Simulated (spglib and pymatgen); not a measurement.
```
MnSe
1.0
    0.00000     2.73429     2.73429
    2.73429     0.00000     2.73429
    2.73429     2.73429     0.00000
Mn Se
1 1
Direct
  0.00000   0.00000   0.00000
  0.50000   0.50000   0.50000
```

**Question.** Compute the reciprocal basis b1, b2, b3 (a_i·b_j = 2π δ_ij).

**Answer.** rows in 1/Å:
```
-1.1490   1.1490   1.1490
 1.1490  -1.1490   1.1490
 1.1490   1.1490  -1.1490
```

Zone volume 6.067 Å⁻³.

**Question.** Reduce the Γ-centred 14×14×14 Monkhorst–Pack mesh by symmetry and time reversal: how many points are left?

**Answer.** 104 of 2744.

Structure: Materials Project mp-972, relaxed with DFT. Worked out with spglib and pymatgen to 0.01 Å.
